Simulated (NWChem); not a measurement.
C3H4OSe; SMILES [Se]1C(OC1)=C

```xyz
9

C     -1.1999     1.9635     0.0000
C     -0.2696     1.0140     0.0000
O      1.0819     1.1834     0.0000
C      1.5389    -0.1525     0.0000
Se    -0.2866    -0.9035     0.0000
H     -2.2572     1.7023     0.0000
H     -0.9025     3.0140     0.0000
H      2.1124    -0.3922    -0.9079
H      2.1124    -0.3922     0.9079
```
Atoms are numbered in this order, from 1.

Results from NWChem. Geometry: optimised at PBE0/def2-SVP. GIAO values for the isolated, static molecule; σ is the absolute isotropic shielding, δ = σ(reference) − σ with the isolated reference molecule computed at the same levels (13C: tetramethylsilane, 1H: tetramethylsilane, 17O: water). Spin-orbit effects, on the heavy nuclei and on their neighbours, are missing.

Q: Predict the results for PBE0/pcSseg-1. Quantities: δ C1 (ppm); δ C2 (ppm); δ O3 (ppm); δ C4 (ppm); σ Se5 (ppm); δ H7 (ppm); δ H8 (ppm).

A: The δ C1 (ppm) is 91.1 and the δ C2 (ppm) is 165.8. The δ O3 (ppm) is 196.4 and the δ C4 (ppm) is 67.0. The σ Se5 (ppm) is 1109.6, the δ H7 (ppm) is 5.07 and the δ H8 (ppm) is 5.42.
